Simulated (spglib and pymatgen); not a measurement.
This cell was written in a non-standard basis with a shifted origin.

```
Cu2Hg2SF6
1.0
   -5.45370     0.00000    -5.45370
  -10.90739     0.00000     0.00000
   10.90739     5.45370     5.45370
Cu F Hg S
4 12 4 2
Direct
  0.46478   0.43653   0.84281
  0.96478   0.43653   0.84281
  0.46478   0.43653   0.34281
  0.96478   0.93653   0.34281
  0.96478   0.75468   0.09281
  0.57848   0.50468   0.59281
  0.35108   0.36838   0.09281
  0.57848   0.11838   0.20651
  0.96478   0.50468   0.59281
  0.35108   0.50468   0.97911
  0.57848   0.75468   0.09281
  0.57848   0.36838   0.70651
  0.96478   0.11838   0.59281
  0.35108   0.75468   0.47911
  0.96478   0.36838   0.09281
  0.35108   0.11838   0.59281
  0.46478   0.93653   0.84281
  0.46478   0.93653   0.34281
  0.96478   0.93653   0.84281
  0.96478   0.43653   0.34281
  0.96478   0.06153   0.09281
  0.96478   0.81153   0.59281
```

Q: Find the space group, the conventional cell and the occupied Wyckoff positions.

A: Cubic, point group m-3m, Pearson symbol cF88; the primitive cell holds 22 atoms. Sites, in one of the equivalent choices of origin:

Space group Fd-3m, origin choice 1 (No. 227); a = 10.9074 Å, b = 10.9074 Å, c = 10.9074 Å, α = 90.00°, β = 90.00°, γ = 90.00°

| atom | site | symmetry | x | y | z |
|---|---|---|---|---|---|
| Cu | 16d | .-3m | 0.6250 | 0.6250 | 0.6250 |
| Hg | 16c | .-3m | 0.1250 | 0.1250 | 0.1250 |
| S | 8a | -43m | 0.0000 | 0.0000 | 0.0000 |
| F | 48f | 2.mm | 0.0000 | 0.0000 | 0.3068 |

Coordinates from mp-6820 of the Materials Project (computed, not measured). By spglib and pymatgen, symprec 0.01 Å.
